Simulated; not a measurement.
Uncharged defects in SiC (4H)

Each row is a formation energy against the perfect crystal and the reservoirs in brackets; V_X is an empty X site, X_Y an X atom on a Y site, X_i an atom off the sites. Values in eV.

Plane-wave PAW calculations with the program, its default PAW set, cutoff 420 eV, 500 eV for r2SCAN. The structures are at rest with PBE, within the held lattices; other levels are single points on them. Neutral cells; Fermi-Dirac smearing of at most 0.05 eV in the solids, energies taken to zero width. The lattices are those relaxed with PBE, so at other levels the solids can be strained, which adds to the spread. Larger cells are relaxed from a start prepared with the learned potential CHGNet, on a coarser mesh till forces fall under 0.03 eV/Å, which some starts already meet. A dispersion term (D3(BJ), or D4 for r2SCAN) was computed beside these levels and is taken off wherever the name lacks it. The PAW files were made for PBE and serve at the other functionals too. Space groups of crystals are read within 0.01 Å. Nuclei at rest; no vibrational terms. No structure search was made; lower ones may exist. No search over spin orders was made beyond those shown. Values are for these cell sizes. Mesh and cell size may move defect energies by 0.1 eV or more. For some rows: the value holds for the reservoirs listed; other chemical potentials shift it. For some rows a cell is symmetric and got no random move, so less symmetric positions weren't tried.

| system | r2SCAN | PBEsol |
|---|---|---|
| 2 Si_i + V_Si (128 sites; V_Si amid 4 C; Si_i amid 3 C and 3 Si; Si_i amid 3 C and 3 Si; 1.2 Å apart; Si (diamond)) | 9.92 | 8.73 |
| C_Si + Si_C (128 sites; 1.9 Å apart) | 5.92 | 5.25 |
| B_Si (72 sites; Si (diamond); B (R-3m)) | 2.83 | 2.60 |
| V_Si (72 sites; V_Si amid 4 C; Si (diamond)); parallel moments | 7.86 | [?] |
| V_C + V_Si (192 sites; V_C amid 4 Si; V_Si amid 4 C; 1.9 Å apart); parallel moments | 7.81 | 7.78 |

What belongs in the gaps?


- V_Si (72 sites; V_Si amid 4 C; Si (diamond)); parallel moments, PBEsol: 7.94
